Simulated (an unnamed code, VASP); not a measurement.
# HC2Cl (H-CC-Cl chair, 1 layer): VASP beside the unnamed code, part 2 of 2

Aim: how closely do two programs agree when they are given the same cell, functional and k mesh? Of the first pair: The structure shown is the start of the unnamed-code relaxation below; VASP solves that cell, so the two are compared at the walk's first step.

VASP 6.6.1 and the unnamed code.

So far: The starting structure; the unnamed code: relaxation, PBE; VASP: single point, PBE, start cell, pair 1.

## Step 3: VASP: single point, PBE, start cell, pair 1 (continued)

Level of this step: PBE; plane waves and PAW (Cl, C, H) (VASP).

Numbers of over 12 decimals in the logs are rounded to 6 here.

OUTCAR, selected parts (step 3):

```text
ion  position               nearest neighbor table
   1  0.667  0.333  0.409-   2 1.78
   2  0.667  0.333  0.506-   3 1.53   3 1.53   3 1.53   1 1.78
   3  0.333  0.667  0.533-   4 1.07   2 1.53   2 1.53   2 1.53
   4  0.333  0.667  0.591-   3 1.07

  LATTYP: Found a hexagonal cell.
 ALAT       =     2.5080000000
 C/A-ratio  =     7.3192452153

 Subroutine GETGRP returns: Found  6 space group operations
 (whereof  6 operations were pure point group operations)

The static configuration has the point symmetry C_3v.

 Found     19 irreducible k-points:

   k-points           NKPTS =     19   k-points in BZ     NKDIM =     19   number of bands    NBANDS=     14

   dimension x,y,z NGX =    20 NGY =   20 NGZ =  140
   dimension x,y,z NGXF=    40 NGYF=   40 NGZF=  280

   ENCUT  =  520.0 eV  38.22 Ry    6.18 a.u.   4.66  4.66 34.13*2*pi/ulx,y,z

   NELECT =      16.0000    total number of electrons

 k-points in reciprocal lattice and weights: Automatic mesh
   0.00000000  0.00000000  0.00000000       0.007
   0.08333333  0.00000000  0.00000000       0.042
   0.16666667  0.00000000  0.00000000       0.042
   0.25000000  0.00000000  0.00000000       0.042
   0.33333333  0.00000000  0.00000000       0.042
   0.41666667  0.00000000  0.00000000       0.042
   0.50000000  0.00000000  0.00000000       0.021
   0.08333333  0.08333333  0.00000000       0.042
   0.16666667  0.08333333  0.00000000       0.083
[...]
0.33333333  0.25000000  0.00000000       0.083
   0.33333333  0.33333333  0.00000000       0.014

 dipolmoment           0.000000      0.000000     -0.008252 electrons x Angstroem

 average (electrostatic) potential at core
       1 -96.6203       2 -57.2024       3 -56.3567       4 -39.8868

 E-fermi :   1.2897

 k-point     1 :       0.0000    0.0000    0.0000
  band No.  band energies     occupation
    ...
      3     -12.0570      2.00000
      4      -6.6903      2.00000
      5      -3.0974      2.00000
      6      -3.0974      2.00000
      7       0.6216      2.00000
      8       1.9239      0.00001
      9       1.9239      0.00001
     10       2.3544      0.00000
     11       3.2637      0.00000
     12       4.3216      0.00000
    ...

 k-point     2 :       0.0833    0.0000    0.0000
  band No.  band energies     occupation
    ...
      4      -6.6127      2.00000
      5      -3.9069      2.00000
      6      -3.4314      2.00000
      7       0.6090      2.00000
      8       1.1672      1.84102
      9       1.7098      0.00045
     10       2.5847      0.00000
     11       3.4827      0.00000
     12       4.5153      0.00000
     13       4.9350      0.00000
    ...

 k-point     3 :       0.1667    0.0000    0.0000
  band No.  band energies     occupation
    ...
      4      -6.4663      2.00000
      5      -5.7582      2.00000
      6      -4.2022      2.00000
      7      -1.1545      2.00000
      8       1.1522      1.87983
      9       1.4759      0.04710
     10       2.9717      0.00000
     11       4.1293      0.00000
     12       4.8809      0.00000
     13       5.4807      0.00000
    ...

  Total       10.6815367     10.6815396      0.9592911      0.0000000      0.0000000     -0.0000000
  in kB      171.1452057    171.1452509     15.3702663      0.0000000      0.0000000     -0.0000000
  external PRESSURE =     119.2202410 kB  Pullay stress =       0.0000000 kB

  energy-cutoff  :      520.00
  volume of cell :      100.00
      direct lattice vectors                 reciprocal lattice vectors
     2.508000000  0.000000000  0.000000000     0.398724083  0.230203426  0.000000000
    -1.254000000  2.171992000  0.000000000     0.000000000  0.460406852  0.000000000
     0.000000000  0.000000000 18.356667000     0.000000000  0.000000000  0.054476120

 POSITION                                       TOTAL-FORCE (eV/Angst)
 -----------------------------------------------------------------------------------
      1.25400      0.72400      7.50000         0.000000      0.000000     -0.012055
      1.25400      0.72400      9.28000        -0.000000      0.000000      1.079021
      0.00000      1.44799      9.78667         0.000000     -0.000000     -2.486376
      0.00000      1.44799     10.85667        -0.000000      0.000000      1.419410
 -----------------------------------------------------------------------------------
    total drift:                                0.000000      0.000475      0.000536

  FREE ENERGIE OF THE ION-ELECTRON SYSTEM (eV)
  ---------------------------------------------------
  free  energy   TOTEN  =       -20.9221829637 eV

  energy  without entropy=      -20.9158667179  energy(sigma->0) =      -20.91902484

 vacuum level on the upper side and lower side of the slab         3.623         3.898

 total charge
# of ion       s       p       d       tot
------------------------------------------
    1        1.633   3.571   0.000   5.204
    2        0.829   1.675   0.000   2.504
    3        0.842   1.788   0.000   2.630
    4        0.663   0.053   0.000   0.716
--------------------------------------------------
tot          3.967   7.086   0.000  11.054

[... 3 further parts left out ...]
```

## Step 4: Comparison

Known differences besides the potentials themselves: the cutoff is 420 eV in the unnamed code and 520 eV in VASP. Total energies have different zeros and are not compared.

Forces (eV/Å; atoms numbered as in POSCAR):

```tsv
atom	unnamed code x, y, z	VASP x, y, z
Cl1	0.000, 0.000, -0.135	0.000, 0.000, -0.012
C2	0.000, 0.000, 1.228	0.000, 0.000, 1.079
C3	0.000, 0.000, -2.496	0.000, 0.000, -2.486
H4	0.000, 0.000, 1.403	0.000, 0.000, 1.419
```

The forces differ by 56 meV/Å r.m.s., which is 6.3 % of the r.m.s. force of 0.883 eV/Å (both taken over all components). Where the cell holds vacuum, a pressure given here is an average over it and none of the material.

## Step 5: unnamed code: relaxation, PBE

This run makes the geometry at which the two programs are then compared.

The structure compared here is the end of the unnamed-code relaxation.

This is the run of step 2 again, met here at its other cell.

## Step 6: VASP: single point, PBE, cell relaxed in part, pair 2

The same cell, functional, mesh and smearing now go to VASP, with its own data sets.

INCAR

```
SYSTEM = HC2Cl
PREC = Accurate
ENCUT = 600
EDIFF = 1E-06
NELM = 120
ISMEAR = -1
SIGMA = 0.05
LREAL = .FALSE.
ALGO = Normal
GGA = PE
NBANDS = 14
LORBIT = 11
LWAVE = .FALSE.
LCHARG = .FALSE.
ISIF = 2
LDIPOL = .TRUE.
IDIPOL = 3
DIPOL = 0.5 0.5 0.51
LVHAR = .TRUE.
LASPH = .TRUE.
GGA_COMPAT = .FALSE.
EFERMI = MIDGAP
NELMDL = -8
```

POSCAR

```
HC2Cl
1.0
    2.7598620561      0.0000000000      0.0000000000
   -1.3799310280      2.3901106515      0.0000000000
    0.0000000000      0.0000000000     18.3566666667
Cl C H
1 2 1
Direct
    0.6666666667      0.3333333333      0.4097732827
    0.6666666667      0.3333333333      0.5058326009
    0.3333333334      0.6666666666      0.5314292445
    0.3333333334      0.6666666666      0.5916429181
```

KPOINTS

```
Automatic mesh
0
Gamma
12 12 1
0 0 0
```

The projector-augmented-wave data sets are Cl, C and H (PBE family, release 64).

Command:

```
$ mpirun -np 1 vasp_std
```

Log:

```text
[... set-up lines as in an earlier step ...]
 entering main loop
       N       E                     dE             d eps       ncg     rms          rms(c)
DAV:   1     0.128705668042E+03    0.12871E+03   -0.65764E+03   532   0.994E+02
DAV:   2    -0.748221268143E+01   -0.13619E+03   -0.12390E+03   866   0.190E+02
DAV:   3    -0.226161020268E+02   -0.15134E+02   -0.14822E+02   726   0.763E+01
DAV:   4    -0.229402048856E+02   -0.32410E+00   -0.32283E+00   766   0.133E+01
[...]
DAV:  25    -0.219545707436E+02   -0.15606E-05   -0.18485E-07   478   0.125E-03    0.219E-04
DAV:  26    -0.219545718601E+02   -0.11166E-05   -0.21468E-07   454   0.128E-03    0.118E-04
DAV:  27    -0.219545722672E+02   -0.40701E-06   -0.40716E-08   560   0.646E-04
   1 F= -.21954572E+02 E0= -.21954531E+02  d E =-.820276E-04
```

OUTCAR, selected parts (step 6):

```text
  Total       -0.0453795     -0.0453795     -0.2170886     -0.0000000      0.0000000      0.0000000
  in kB       -0.6004424     -0.6004424     -2.8724225     -0.0000000      0.0000000      0.0000000
  external PRESSURE =      -1.3577691 kB  Pullay stress =       0.0000000 kB

 POSITION                                       TOTAL-FORCE (eV/Angst)
 -----------------------------------------------------------------------------------
      1.37993      0.79670      7.52207         0.000000     -0.000000      0.112735
      1.37993      0.79670      9.28540        -0.000000      0.000000     -0.111248
      0.00000      1.59341      9.75527        -0.000000      0.000000     -0.021440
      0.00000      1.59341     10.86059        -0.000000      0.000000      0.019953
 -----------------------------------------------------------------------------------
    total drift:                               -0.000000      0.000000     -0.000084

  FREE ENERGIE OF THE ION-ELECTRON SYSTEM (eV)
  ---------------------------------------------------
  free  energy   TOTEN  =       -21.9545722672 eV

  energy  without entropy=      -21.9544902395  energy(sigma->0) =      -21.95453125

[... 1 part as in an earlier step ...]

[... 2 further parts left out ...]
[key lines of the parts left out:]
E-fermi :   0.6189
```

## Step 7: Comparison

What differs besides the data sets and the points named for the pairs above, as far as they apply: the cutoff is 420 eV in the unnamed code and 600 eV in VASP; the unnamed code's pressure holds a Pulay correction, VASP's none. Total energies have different zeros and are not compared.

The two programs side by side:

```tsv
quantity	unnamed code	VASP	difference
pressure (GPa)	0.00	-0.14	+0.14
gap on the k mesh (eV)	0.506	0.535	-0.029
```

Forces (eV/Å; atoms numbered as in POSCAR):

```tsv
atom	unnamed code x, y, z	VASP x, y, z
Cl1	0.000, 0.000, 0.000	0.000, 0.000, 0.113
C2	0.000, 0.000, 0.000	0.000, 0.000, -0.111
C3	0.000, 0.000, 0.000	0.000, 0.000, -0.021
H4	0.000, 0.000, 0.000	0.000, 0.000, 0.020
```

The forces differ by 47 meV/Å r.m.s., where the r.m.s. force is 0.000 eV/Å in the unnamed code and 0.046 eV/Å in VASP: the atoms lie near their places of rest in the unnamed code, so a percentage would say little (all taken over all components). A gap on the mesh is an upper bound, since the band edges may lie between its points. Where the cell holds vacuum, a pressure given here is an average over it and none of the material.

## Step 8: Results

| Item | Value |
| --- | --- |
| r.m.s. force difference (single point, PBE, start cell, pair 1) | 6.3 % of the r.m.s. force |
| r.m.s. force difference (single point, PBE, cell relaxed in part, pair 2) | 47 meV/Å |

In words: The r.m.s. force difference is 47 meV/Å (single point, PBE, cell relaxed in part, pair 2), beyond the 12 meV/Å picked in this series as the mark of a large difference. What causes the difference of the single point, PBE, start cell, pair 1 pair stays open here. What causes the difference of the single point, PBE, cell relaxed in part, pair 2 pair stays open here. How closely two codes agree says nothing of how well the functional describes the real material.

[Lines on the potential files, build, host, timing and source positions are cut from VASP's logs without a mark.]

[Logs are printed without paths, hosts, clocks, repeated set-up lines and the standing remarks that a program may print on its own settings, such as how far it seeks lower states.]

[Hosts, paths, dates, database ids (printed as entryN), source tags and the programs' standing remarks are cut or masked in the printed files.]

[VASP runs that did not converge can be left out without a line of their own.]
